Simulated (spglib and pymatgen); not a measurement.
This cell was written in a non-standard basis with a shifted origin.

```
CELL_PARAMETERS angstrom
      1.18901     3.46347    -1.50771
     -5.00657     1.24054    -1.09854
      0.30918     5.78987     3.14259
ATOMIC_POSITIONS crystal
  Ir 0.33512 0.97717 0.18542
  Ir 0.88936 0.53141 0.63118
  Ir 0.11224 0.75429 0.90830
  Ir 0.61224 0.25429 0.40830
  V  0.61224 0.75429 0.40830
  V  0.82715 0.03938 0.69339
  V  0.39733 0.46920 0.12321
  V  0.11224 0.25429 0.90830
```

Task: Find the space group, the conventional cell and the occupied Wyckoff positions.

Result: Orthorhombic, point group mmm, Pearson symbol oS16; the primitive cell holds 8 atoms. Sites, in one of the equivalent choices of origin:

Space group Cmmm (No. 65); a = 7.1595 Å, b = 7.7452 Å, c = 3.9601 Å, α = β = γ = 90.00°

| atom | site | symmetry | x | y | z |
|---|---|---|---|---|---|
| V | 2a | mmm | 0.0000 | 0.0000 | 0.0000 |
| V | 2b | mmm | 0.0000 | 0.5000 | 0.0000 |
| V | 4j | m2m | 0.5000 | 0.2851 | 0.5000 |
| Ir | 4e | ..2/m | 0.2500 | 0.2500 | 0.0000 |
| Ir | 4h | 2mm | 0.2229 | 0.5000 | 0.5000 |

Structure: Materials Project mp-1079131, relaxed with DFT. (spglib and pymatgen; tolerance 0.01 Å.)
